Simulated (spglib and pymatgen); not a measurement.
A powder of Dy$_{6}$Al$_{7}$Cu$_{16}$ is cubic.

Simulated powder pattern, Cu Kα, λ = 1.54184 Å (kinematic, ideal powder, no thermal factors, no anomalous dispersion; the 18 strongest lines at most, above 1 %, up to 2θ = 90°):

```csv
2θ (°),I/Imax (%)
25.08,65
31.71,15
32.56,14
35.76,30
38.01,96
41.53,100
44.18,19
48.54,8.7
53.18,16
57.56,14
61.73,16
64.26,21
65.75,14
69.64,9.5
73.44,9.7
75.78,13
77.17,16
80.84,21
```

**Question.** Assign Miller indices and find the cell.

**Answer.** With 1/d² = (h² + k² + l²)/a², the values of sin²θ stand in the ratios 12 : 19 : 20 : 24 : 27 : 32 : 36 : 43 : 51 : 59 : 67 : 72 : 75 : 83 : 91 : 96 : 99 : 107. Centring F, a = 12.2995 Å, b = 12.2995 Å, c = 12.2995 Å, α = 90.00°, β = 90.00°, γ = 90.00°. Lines: 25.08° (222), 31.71° (331), 32.56° (420), 35.76° (422), 38.01° (511)+(333), 41.53° (440), 44.18° (600)+(442), 48.54° (533), 53.18° (551)+(711), 57.56° (731)+(553), 61.73° (733), 64.26° (822)+(660), 65.75° (555)+(751), 69.64° (753)+(911), 73.44° (931), 75.78° (844), 77.17° (933)+(771), 80.84° (951)+(773). The structure behind the pattern has space group Fm-3m (No. 225); the lines alone need not fix it.

The structure is the DFT-relaxed one (GGA, GGA+U or r2SCAN) of Materials Project entry mp-1194170. Worked out with spglib and pymatgen to 0.01 Å.
